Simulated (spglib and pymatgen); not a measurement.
# GdY(CoB)$_{4}$ in P4/mmm

Space group P4/mmm (No. 123); a = 3.5538 Å, b = 3.5538 Å, c = 9.5038 Å, α = 90.00°, β = 90.00°, γ = 90.00°

```csv
atom,site,symmetry,x,y,z
Y,1d,4/mmm,0.5000,0.5000,0.5000
Gd,1a,4/mmm,0.0000,0.0000,0.0000
Co,4i,2mm.,0.0000,0.5000,0.2520
B,2h,4mm,0.5000,0.5000,0.1543
B,2g,4mm,0.0000,0.0000,0.3500
```

In the conventional cell, repeated periodically, the Co atom at (0.0000, 0.5000, 0.2520) of the first cell is replaced by Sc; no atom relaxes.

What space group results, and how do the sites split?

Orthorhombic, point group mm2 (order 4, from 16), Pearson symbol oP10. Geometry alone; nothing is said of energy. Sites in one of the equivalent settings:

Space group Pmm2 (No. 25); a = 3.5538 Å, b = 3.5538 Å, c = 9.5038 Å, α = 90.00°, β = 90.00°, γ = 90.00°

```
atom  site  symmetry       x       y       z
----  ----  --------  ------  ------  ------
Y       1d       mm2  0.5000  0.5000  0.5000
Gd      1a       mm2  0.0000  0.0000  0.0000
Sc      1b       mm2  0.0000  0.5000  0.2520
Co      1b       mm2  0.0000  0.5000  0.7480
Co      1c       mm2  0.5000  0.0000  0.2520
Co      1c       mm2  0.5000  0.0000  0.7480
B       1d       mm2  0.5000  0.5000  0.1543
B       1d       mm2  0.5000  0.5000  0.8457
B       1a       mm2  0.0000  0.0000  0.6500
B       1a       mm2  0.0000  0.0000  0.3500
```

The structure is the DFT-relaxed one (GGA, GGA+U or r2SCAN) of Materials Project entry mp-1224503. By spglib and pymatgen, symprec 0.01 Å.
